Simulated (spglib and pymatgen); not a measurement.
**RbSnI3 in Pnma**

Space group Pnma (No. 62); a = 10.407 Å, b = 4.753 Å, c = 17.439 Å, α = 90.00°, β = 90.00°, γ = 90.00°

```json
[
 {"atom": "Rb", "site": "4c", "symmetry": ".m.", "x": "0.0845", "y": "0.2500", "z": "0.6721"},
 {"atom": "Sn", "site": "4c", "symmetry": ".m.", "x": "0.3375", "y": "0.2500", "z": "0.4394"},
 {"atom": "I", "site": "4c", "symmetry": ".m.", "x": "0.1987", "y": "0.2500", "z": "0.2885"},
 {"atom": "I", "site": "4c", "symmetry": ".m.", "x": "0.0246", "y": "0.7500", "z": "0.1173"},
 {"atom": "I", "site": "4c", "symmetry": ".m.", "x": "0.3387", "y": "0.2500", "z": "0.0046"}
]
```

Q: Decompose the zone-centre vibrations into irreducible representations and say which are IR or Raman active.

A: Point group mmm, 20 atoms in the primitive cell, 60 modes. Γ = 10Ag + 5B1g + 10B2g + 5B3g + 5Au + 10B1u + 5B2u + 10B3u. Acoustic: B1u + B2u + B3u. IR active: 9B1u + 4B2u + 9B3u. Raman active: 10Ag + 5B1g + 10B2g + 5B3g. Silent: 5Au. (Labels as in phonopy's character tables, standard setting.)

Coordinates from mp-29405 of the Materials Project (computed, not measured). Analysis: spglib and pymatgen, 0.01 Å.
